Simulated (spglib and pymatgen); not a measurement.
Total pair distribution g(r) of the ideal crystal, all pairs weighted alike, broadened by a Gaussian of σ = 0.08 Å:

(r (Å), g(r)): (2.1, 0.00); (2.2, 0.03); (2.3, 0.51); (2.4, 2.21); (2.5, 2.13); (2.6, 0.45); (2.7, 0.02); (2.8, 0.02); (2.9, 0.38); (3.0, 2.44); (3.1, 5.52); (3.2, 3.99); (3.3, 0.79); (3.4, 0.04); (3.5, 0.00); (3.6, 0.00); (3.7, 0.13); (3.8, 0.77); (3.9, 0.98); (4.0, 0.40); (4.1, 0.76); (4.2, 1.84); (4.3, 1.89); (4.4, 0.78); (4.5, 1.03); (4.6, 1.46); (4.7, 0.51); (4.8, 0.34); (4.9, 0.61); (5.0, 0.39); (5.1, 0.50); (5.2, 1.36); (5.3, 1.78); (5.4, 0.84); (5.5, 0.20); (5.6, 0.76); (5.7, 2.22); (5.8, 2.12); (5.9, 0.59); (6.0, 0.06)

Question: Which structure gives this pair distribution?
A. La2CuSn4, Amm2 (No. 38), a = 4.5715 Å, b = 4.6530 Å, c = 17.7853 Å, α = β = γ = 90.00°
B. La2Cu3Ni, Pmm2 (No. 25), a = 3.8677 Å, b = 4.2775 Å, c = 7.3074 Å, α = β = γ = 90.00°
C. LaYNi10, Pmmm (No. 47), a = 3.9262 Å, b = 4.8965 Å, c = 8.4836 Å, α = β = γ = 90.00°
D. La2(CuNi)5, Pmmm (No. 47), a = 3.9380 Å, b = 5.0810 Å, c = 8.7441 Å, α = β = γ = 90.00°

Answer: B, La2Cu3Ni, Pmm2 (No. 25), a = 3.8677 Å, b = 4.2775 Å, c = 7.3074 Å, α = β = γ = 90.00°

Other candidates: La2(CuNi)5, DFT-relaxed, Materials Project mp-1223292; LaYNi10, DFT-relaxed, Materials Project mp-1222838; La2CuSn4, DFT-relaxed, Materials Project mp-1223589.

Structure: Materials Project mp-1223291, relaxed with DFT. Worked out with spglib and pymatgen to 0.01 Å.
